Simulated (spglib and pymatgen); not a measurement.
An unreduced description of a crystal follows.

```
CELL_PARAMETERS angstrom
      5.34221     0.00000     0.00000
      2.67110     4.62649     0.00000
     -2.67110     1.54216     5.56880
ATOMIC_POSITIONS crystal
  Ag 0.03176 0.08044 0.75122
  Ag 0.47668 0.35798 0.91860
  O  0.00899 0.27939 0.13385
  O  0.89510 0.53416 0.53597
  O  0.27023 0.76338 0.53597
  O  0.23821 0.67504 0.13385
  O  0.61334 0.90426 0.13385
  O  0.49945 0.15903 0.53597
  Sb 0.42849 0.88208 0.34631
  Sb 0.07995 0.55635 0.32351
```

Task: What is the symmetry of this crystal? Give space group, standard cell and sites.

Result: Trigonal, point group -3, Pearson symbol hR10; the primitive cell holds 10 atoms. Sites, in one of the equivalent choices of origin:

Space group R-3, hexagonal axes (No. 148); a = 5.3422 Å, b = 5.3422 Å, c = 16.7064 Å, α = 90.00°, β = 90.00°, γ = 120.00°

```json
[
 {"atom": "Ag", "site": "6c", "symmetry": "3.", "x": "0.0000", "y": "0.0000", "z": "0.3612"},
 {"atom": "Sb", "site": "6c", "symmetry": "3.", "x": "0.0000", "y": "0.0000", "z": "0.1629"},
 {"atom": "O", "site": "18f", "symmetry": "1", "x": "0.3265", "y": "0.0486", "z": "0.2337"}
]
```

Coordinates from mp-545999 of the Materials Project (computed, not measured). Analysis: spglib and pymatgen, 0.01 Å.
